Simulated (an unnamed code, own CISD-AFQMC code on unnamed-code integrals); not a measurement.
HSi, SMILES `[SiH+]` (lower singlet) (charge 1, multiplicity 1). This singlet lies 2.27 eV below the relaxed triplet at the level composite: frozen-core CCSD(T) with HF/cc-pV5Z and the correlation energy extrapolated as X^-3 from cc-pVQZ and cc-pV5Z, plus full CI minus CCSD(T) in cc-pVDZ // B3LYP-D3(BJ)/def2-TZVP (unnamed code).

Cartesian coordinates (Å):
SMILES: [SiH+]
```xyz
2

Si     0.7575     0.0000     0.0000
H     -0.7575     0.0000     0.0000
```
Charge +1, spin multiplicity 1.

Frozen-core correlation energies in cc-pVTZ at a geometry from B3LYP-D3(BJ)/def2-TZVP, on an HF energy of -289.16382 Ha (<S^2> = 0.00, restricted and unstable towards unrestricted orbitals). Wave-function levels are from the unnamed code, the walk from an own CISD-AFQMC code on the unnamed code integrals (time step 0.005/Ha, trial state from CCSD amplitudes, largest double 0.08).

```
level    correlation energy (mHa)
-------  ------------------------
MP2                         -69.7
CCSD                        -92.2
CCSD(T)                     -93.8
full CI                     -94.3
```

**Question.** What correlation energy does phaseless AFQMC give, and where does it lie among these levels?

**Answer.** -93.9 ± 0.1 mHa (one standard error). AFQMC minus each level: MP2 -24.2 mHa, CCSD -1.7 mHa, CCSD(T) -0.1 mHa, full CI +0.4 mHa.
